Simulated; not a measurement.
Gas-phase reaction in SMILES: [Br][Ge]([Br])([Br])[Br] [tetrabromogermane] + 4 [H][H] (H2) → 4 Br (HBr) + [GeH4] (GeH4)
Each molecule is optimised on its own at B3LYP-D3(BJ)/def2-TZVP.
Geometry of the first species:
```xyz
5

Br     1.9849    -0.8337     0.8123
Ge     0.0000     0.0000     0.0000
Br    -1.0976    -1.6439    -1.1781
Br    -1.3160     0.6943     1.7553
Br     0.4286     1.7834    -1.3896
```

Wanted: energy of full hydrogenation (electronic energy difference), in kcal/mol. Valence correlation only, unless marked. No spin-orbit coupling. Frozen are the shells of the preceding noble gas and the d and f shells that filled before the atom's block. Non-relativistic. CBS(X,Y): correlation extrapolated as X^-3; Hartree-Fock from the larger set.

```
level                                program  energy of full hydrogenation (kcal/mol)
----------------------------  --------------  ---------------------------------------
PBE0-D3(BJ)/def2-TZVP        unnamed + dftd3                                     56.4
PBE0/def2-QZVPP                      unnamed                                     49.4
wB97X-V/def2-TZVPD                   unnamed                                     52.1
CCSD/STO-3G                          unnamed                                     76.0
CCSD/cc-pVTZ                         unnamed                                     49.2
CCSD/cc-pVQZ                         unnamed                               (withheld)
CCSD(T)/CBS(cc-pVTZ,cc-pVQZ)         unnamed                               (withheld)
```

**Question.** Fill in the missing entries.

**Answer.** 
- CCSD/cc-pVQZ, energy of full hydrogenation (kcal/mol): 52.4
- CCSD(T)/CBS(cc-pVTZ,cc-pVQZ), energy of full hydrogenation (kcal/mol): 59.4
